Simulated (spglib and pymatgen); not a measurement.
**Sc3Si3Ru in Pnma**

Space group Pnma (No. 62); a = 11.728 Å, b = 3.998 Å, c = 10.309 Å, α = 90.00°, β = 90.00°, γ = 90.00°

```
atom  site  symmetry       x       y       z
----  ----  --------  ------  ------  ------
Sc      4c       .m.  0.0187  0.2500  0.8769
Sc      4c       .m.  0.1044  0.2500  0.5778
Sc      4c       .m.  0.2020  0.7500  0.3391
Si      4c       .m.  0.3223  0.2500  0.4848
Si      4c       .m.  0.3427  0.2500  0.2476
Si      4c       .m.  0.0454  0.2500  0.3061
Ru      4c       .m.  0.1775  0.2500  0.1093
```

Problem. Generate every atomic position in the conventional cell.

Solution. 28 atoms, in fractional coordinates:

```
atom       x       y       z
----  ------  ------  ------
Sc    0.0187  0.2500  0.8769
Sc    0.4813  0.7500  0.3769
Sc    0.5187  0.2500  0.6231
Sc    0.9813  0.7500  0.1231
Sc    0.1044  0.2500  0.5778
Sc    0.3956  0.7500  0.0778
Sc    0.6044  0.2500  0.9222
Sc    0.8956  0.7500  0.4222
Sc    0.2020  0.7500  0.3391
Sc    0.2980  0.2500  0.8391
Sc    0.7020  0.7500  0.1609
Sc    0.7980  0.2500  0.6609
Si    0.1777  0.7500  0.9848
Si    0.3223  0.2500  0.4848
Si    0.6777  0.7500  0.5152
Si    0.8223  0.2500  0.0152
Si    0.1573  0.7500  0.7476
Si    0.3427  0.2500  0.2476
Si    0.6573  0.7500  0.7524
Si    0.8427  0.2500  0.2524
Si    0.0454  0.2500  0.3061
Si    0.4546  0.7500  0.8061
Si    0.5454  0.2500  0.1939
Si    0.9546  0.7500  0.6939
Ru    0.1775  0.2500  0.1093
Ru    0.3225  0.7500  0.6093
Ru    0.6775  0.2500  0.3907
Ru    0.8225  0.7500  0.8907
```

Structure: Materials Project mp-1193608, relaxed with DFT. (spglib and pymatgen; tolerance 0.01 Å.)
